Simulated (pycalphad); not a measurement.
CALPHAD calculation (pycalphad, COST 507 light-alloy database (1999)), 1 atm. No gas phase is included, though pure Zn would boil below 1250 K. The data set is of 1999 and partly superseded. Amounts are mole fractions of atoms.

Task: Give the equilibrium state of Cu-20.4Zn (at.%) at 1250 K.

Result: 
```
T = 1250.00 K, P = 101325 Pa, N = 1 mol of atoms
G = -75801 J/mol, H = 22173 J/mol, S = 78.38 J/(mol K)  (SER reference)
chemical potentials (J/mol): Cu -66833, Zn -110792
phase             fraction      x(Cu)      x(Zn)
FCC_A1              0.8959     0.8006     0.1994
LIQUID              0.1041     0.7564     0.2436
```

FCC_A1 is fcc.
